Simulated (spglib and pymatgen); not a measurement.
ErCuP$_{2}$ in Pnma

Space group Pnma (No. 62); a = 19.3192 Å, b = 3.6860 Å, c = 3.7119 Å, α = β = γ = 90.00°

```
atom  site  symmetry       x       y       z
----  ----  --------  ------  ------  ------
Er      4c       .m.  0.1166  0.7500  0.2219
Cu      4c       .m.  0.7500  0.7500  0.7771
P       4c       .m.  0.4985  0.2500  0.1960
P       4c       .m.  0.1719  0.2500  0.7222
```

**Question.** Generate every atomic position in the conventional cell.

**Answer.** 16 atoms, in fractional coordinates:

```tsv
atom	x	y	z
Er	0.1166	0.7500	0.2219
Er	0.3834	0.2500	0.7219
Er	0.6166	0.7500	0.2781
Er	0.8834	0.2500	0.7781
Cu	0.2500	0.2500	0.2229
Cu	0.2500	0.7500	0.7229
Cu	0.7500	0.2500	0.2771
Cu	0.7500	0.7500	0.7771
P	0.0015	0.7500	0.6960
P	0.4985	0.2500	0.1960
P	0.5015	0.7500	0.8040
P	0.9985	0.2500	0.3040
P	0.1719	0.2500	0.7222
P	0.3281	0.7500	0.2222
P	0.6719	0.2500	0.7778
P	0.8281	0.7500	0.2778
```

Coordinates from mp-30196 of the Materials Project (computed, not measured). (spglib and pymatgen; tolerance 0.01 Å.)
